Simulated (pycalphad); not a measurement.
An equivalent pycalphad script:

```python
from pycalphad import Database, equilibrium, calculate, variables as v
import numpy as np
db = Database('COST507.tdb')
comps = ['AL', 'ZN', 'SN', 'VA']
phases = ['BCT_A5', 'FCC_A1', 'HCP_ZN', 'LIQUID']
eq = equilibrium(db, comps, phases, {v.X('ZN'): 0.009, v.X('SN'): 0.0204, v.T: np.arange(1100, 349, -25), v.P: 101325, v.N: 1}, output=['HM', 'SM'])
```

All values are pycalphad results on the COST 507 light-alloy database (1999) (1 atm), not direct measurements. These are 1990s assessments: newer ones move some temperatures and phases. Phase fractions are per mole of atoms.

Results at three of the temperatures:

```
T = 925.00 K, P = 101325 Pa, N = 1 mol of atoms
G = -38735 J/mol, H = 28996 J/mol, S = 73.22 J/(mol K)  (SER reference)
chemical potentials (J/mol): Al -37457, Zn -81923, Sn -80461
phase             fraction      x(Al)      x(Zn)      x(Sn)
LIQUID              1.0000     0.9706     0.0090     0.0204
```

```
T = 625.00 K, P = 101325 Pa, N = 1 mol of atoms
G = -21746 J/mol, H = 8993 J/mol, S = 49.18 J/(mol K)  (SER reference)
chemical potentials (J/mol): Al -21214, Zn -42235, Sn -38016
phase             fraction      x(Al)      x(Zn)      x(Sn)
FCC_A1              0.9776     0.9911     0.0086   0.000287
LIQUID              0.0224     0.0739     0.0263     0.8998
```

```
T = 425.00 K, P = 101325 Pa, N = 1 mol of atoms
G = -12939 J/mol, H = 3337 J/mol, S = 38.30 J/(mol K)  (SER reference)
chemical potentials (J/mol): Al -12652, Zn -22356, Sn -22427
phase             fraction      x(Al)      x(Zn)      x(Sn)
FCC_A1              0.9795     0.9908     0.0092   4.53e-06
BCT_A5              0.0205     0.0034     0.0014     0.9952
```

Changes of the phase set, refined by bisection:

```
T (°C)             phases above             phases below
------  -----------------------  -----------------------
644.7                    liquid             fcc + liquid
223.1              fcc + liquid  bct (Sn) + fcc + liquid
222.8   bct (Sn) + fcc + liquid           bct (Sn) + fcc
```

FCC_A1 is fcc; BCT_A5 is bct (Sn).
